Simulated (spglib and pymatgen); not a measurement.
# CeAl2Cu3 in Cmmm

```cif
data_Al4Ce2Cu6
_chemical_formula_sum 'Ce2 Al4 Cu6'
_space_group_name_H-M_alt 'Cmmm'
_space_group_IT_number 65
_space_group_name_Hall '-C 2 2'
_cell_length_a 5.30524
_cell_length_b 8.87233
_cell_length_c 4.14772
_cell_angle_alpha 90.000
_cell_angle_beta 90.000
_cell_angle_gamma 90.000
loop_
_atom_site_label
_atom_site_type_symbol
_atom_site_symmetry_multiplicity
_atom_site_Wyckoff_symbol
_atom_site_fract_x
_atom_site_fract_y
_atom_site_fract_z
_atom_site_occupancy
Ce1 Ce 2 b 0.00000 0.50000 0.00000 1
Al1 Al 4 f 0.25000 0.25000 0.50000 1
Cu1 Cu 4 i 0.00000 0.16107 0.00000 1
Cu2 Cu 2 d 0.50000 0.50000 0.50000 1
```

Task: Decompose the zone-centre vibrations into irreducible representations and say which are IR or Raman active.

Result: Point group mmm, 6 atoms in the primitive cell, 18 modes. Γ = Ag + B1g + B3g + Au + 4B1u + 5B2u + 5B3u. Acoustic: B1u + B2u + B3u. IR active: 3B1u + 4B2u + 4B3u. Raman active: Ag + B1g + B3g. Silent: Au. (Labels as in phonopy's character tables, standard setting.)

Structure: Materials Project mp-1226644, relaxed with DFT. Worked out with spglib and pymatgen to 0.01 Å.
